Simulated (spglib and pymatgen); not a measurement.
Space group Pnnm (No. 58); a = 4.682 Å, b = 5.553 Å, c = 3.258 Å, α = β = γ = 90.00°

| atom | site | symmetry | x | y | z |
|---|---|---|---|---|---|
| Mn | 2a | ..2/m | 0.0000 | 0.0000 | 0.0000 |
| S | 4g | ..m | 0.1981 | 0.3684 | 0.0000 |

The cell is strained by +3 % along [110]; perpendicular directions and fractional coordinates are kept.

Problem. Give the symmetry of the changed crystal and its independent sites.

Solution. Monoclinic, point group 2/m (order 4, from 8), Pearson symbol mP6. (No energy is implied.) Sites in one of the equivalent settings:

Space group P2/m (No. 10); a = 4.7404 Å, b = 3.2580 Å, c = 5.6508 Å, α = 90.00°, β = 91.67°, γ = 90.00°

```json
[
 {"atom": "Mn", "site": "1h", "symmetry": "2/m", "x": "0.5000", "y": "0.5000", "z": "0.5000"},
 {"atom": "Mn", "site": "1a", "symmetry": "2/m", "x": "0.0000", "y": "0.0000", "z": "0.0000"},
 {"atom": "S", "site": "2n", "symmetry": "m", "x": "0.3019", "y": "0.5000", "z": "0.1316"},
 {"atom": "S", "site": "2m", "symmetry": "m", "x": "0.1981", "y": "0.0000", "z": "0.6316"}
]
```

The structure is the DFT-relaxed one (GGA, GGA+U or r2SCAN) of Materials Project entry mp-1018804. Worked out with spglib and pymatgen to 0.01 Å.
